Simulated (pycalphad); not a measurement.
# Effect of Sn content in Al-Sn

Source of the numbers: pycalphad with the COST 507 light-alloy database (1999); pressure 1 atm. The database dates from 1999; later assessments differ in places, in temperatures and in the compounds included. Phase fractions are per mole of atoms.

```tsv
alloy	liquidus (°C)	first solid	solidus (°C)	phases at 267 °C
Al-3.89Sn (at.%)	638	fcc	229	fcc 0.96, liquid 0.04
Al-11.68Sn (at.%)	611	fcc	229	fcc 0.88, liquid 0.12
Al-15.57Sn (at.%)	603	fcc	229	fcc 0.84, liquid 0.16
Al-31.14Sn (at.%)	589	fcc	229	fcc 0.68, liquid 0.32
Al-62.28Sn (at.%)	542	fcc	229	liquid 0.64, fcc 0.36
```
